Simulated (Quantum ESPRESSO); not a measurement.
A self-consistent single point of a (110) slab of W (cut from a parent of space group no. 229; 3 atoms in the cell) with Quantum ESPRESSO.

Level of theory: PBE, SSSP 1.1.2 efficiency (PBE) pseudopotentials (plane waves; Quantum ESPRESSO 7.5).

```
W
1.0
    2.72296     0.00000     0.00000
   -3.63061     2.56723     0.00000
    0.00000     0.00000    18.44660
W
3
Direct
  0.00000   0.00000   0.37947
  0.00000   0.50000   0.50000
  0.00000   0.00000   0.62053
```

Reference input (self-consistent single point, DFT, PBE, plane waves, SSSP 1.1.2 efficiency (PBE) pseudopotentials): ecutwfc = 40 Ry; ecutrho = 320 Ry; occupations = smearing; smearing = fermi-dirac; degauss = 0.0073499 Ry; potentials = {W: W_pbe_v1.2.uspp.F.UPF}; K_POINTS = automatic 9 9 1 0 0 0; conv_thr = 1e-11 Ry; mixing_beta = 0.3. This run's input differs from it in these lines:

```diff
@@ -12,4 +12,4 @@
  ntyp = 1
- ecutwfc = 40
- ecutrho = 320
+ ecutwfc = 80
+ ecutrho = 640
  occupations = 'smearing'
```

Output (repeated stretches shortened):

```
     Self-consistent Calculation

     iteration #  1     ecut=    80.00 Ry     beta= 0.30

     negative rho (up, down):  1.927E-01 0.000E+00

     total energy              =    -477.13084715 Ry
     estimated scf accuracy    <       0.43559826 Ry

     iteration #  2     ecut=    80.00 Ry     beta= 0.30

     negative rho (up, down):  1.933E-01 0.000E+00

     total energy              =    -477.09390349 Ry
     estimated scf accuracy    <       1.59298472 Ry

     iteration #  3     ecut=    80.00 Ry     beta= 0.30

     negative rho (up, down):  1.968E-01 0.000E+00

     total energy              =    -477.21073439 Ry
     estimated scf accuracy    <       0.05303863 Ry

   [... 13 blocks of this kind left out ...]

     iteration # 17     ecut=    80.00 Ry     beta= 0.30

     negative rho (up, down):  2.009E-01 0.000E+00

     total energy              =    -477.21828117 Ry
     estimated scf accuracy    <          1.6E-11 Ry

     iteration # 18     ecut=    80.00 Ry     beta= 0.30

     negative rho (up, down):  2.009E-01 0.000E+00
     End of self-consistent calculation

     the Fermi energy is     5.3596 ev

!    total energy              =    -477.21828117 Ry
     estimated scf accuracy    <          3.5E-13 Ry
     smearing contrib. (-TS)   =      -0.00670581 Ry
     internal energy E=F+TS    =    -477.21157536 Ry

     convergence has been achieved in  18 iterations

     negative rho (up, down):  2.009E-01 0.000E+00

     Forces acting on atoms (cartesian axes, Ry/au):

     atom    1 type  1   force =     0.00000000    0.00000000    0.00472985
     atom    2 type  1   force =     0.00000000    0.00000000    0.00000000
     atom    3 type  1   force =     0.00000000    0.00000000   -0.00472985

     Total force =     0.006689     Total SCF correction =     0.000001

     negative rho (up, down):  2.009E-01 0.000E+00
          total   stress  (Ry/bohr**3)                   (kbar)     P=      -18.12
  -0.00014228  -0.00004995   0.00000000          -20.93       -7.35        0.00
  -0.00004995  -0.00017760   0.00000000           -7.35      -26.13        0.00
   0.00000000   0.00000000  -0.00004957            0.00        0.00       -7.29

   JOB DONE.
```

The run converged in 18 iterations. Against the reference run the free energy goes down by 84.5 meV/atom and the largest force hardly changes (0.119 to 0.122 eV/Å).

The starting cell has typed, rounded lattice constants, without a prior relaxation at this level. The slab is cut from that crystal, and its faces are unrelaxed. Its lattice was rescaled by up to half a per cent. Spin polarisation is off.

Cost on one core of a shared machine: roughly 5 min.
